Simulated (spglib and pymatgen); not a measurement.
V2Ga5 in P4/mbm

Space group P4/mbm (No. 127); a = b = 8.9046 Å, c = 2.6571 Å, α = β = γ = 90.00°

```tsv
atom	site	symmetry	x	y	z
V	4h	m.2m	0.1795	0.3205	0.5000
Ga	8i	m..	0.2069	0.0616	0.0000
Ga	2d	m.mm	0.0000	0.5000	0.0000
```

**Question.** Generate every atomic position in the conventional cell.

**Answer.** 14 atoms, in fractional coordinates:

| atom | x | y | z |
|---|---|---|---|
| V | 0.1795 | 0.3205 | 0.5000 |
| V | 0.3205 | 0.8205 | 0.5000 |
| V | 0.6795 | 0.1795 | 0.5000 |
| V | 0.8205 | 0.6795 | 0.5000 |
| Ga | 0.0616 | 0.7931 | 0.0000 |
| Ga | 0.2069 | 0.0616 | 0.0000 |
| Ga | 0.2931 | 0.5616 | 0.0000 |
| Ga | 0.4384 | 0.2931 | 0.0000 |
| Ga | 0.5616 | 0.7069 | 0.0000 |
| Ga | 0.7069 | 0.4384 | 0.0000 |
| Ga | 0.7931 | 0.9384 | 0.0000 |
| Ga | 0.9384 | 0.2069 | 0.0000 |
| Ga | 0.0000 | 0.5000 | 0.0000 |
| Ga | 0.5000 | 0.0000 | 0.0000 |

Structure: Materials Project mp-20405, relaxed with DFT. Analysis: spglib and pymatgen, 0.01 Å.
